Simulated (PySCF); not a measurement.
Gas-phase reaction: 5 SiH ⇌ Si2H5 + 3 Si

Method: PySCF energies plus ideal-gas RRHO corrections (1 bar). † marks an energy on the PBE0/def2-TZVP geometry and frequencies; other levels use their own. MP2 freezes the core. 6-31G* has spherical d functions here. Open shells (unrestricted): SiH (multiplicity 2), Si2H5 (multiplicity 2), Si (multiplicity 3). Spin-orbit splitting is ignored; it lowers the true energy and changes the entropy of SiH, Si. Si2H5: computed as isolated molecules; such fragments, hydroxides, amides, oligomers or adducts are transient or little studied in the gas. MP2 isn't extrapolated to the basis-set limit.

r2SCAN/def2-TZVP† gives ΔH°(298 K) = -316 kJ.

Question: What do MP2/def2-TZVPP†, HF/6-31G*, HF/def2-TZVP† give?

Answer: MP2/def2-TZVPP†: -326 kJ; HF/6-31G*: -321 kJ; HF/def2-TZVP†: -310 kJ. For scale, ΔH°(298 K) is -316 kJ at this level, -251 kJ at ωB97M-V/def2-TZVP†, and runs from -326 to -168 kJ over the 20 levels computed.
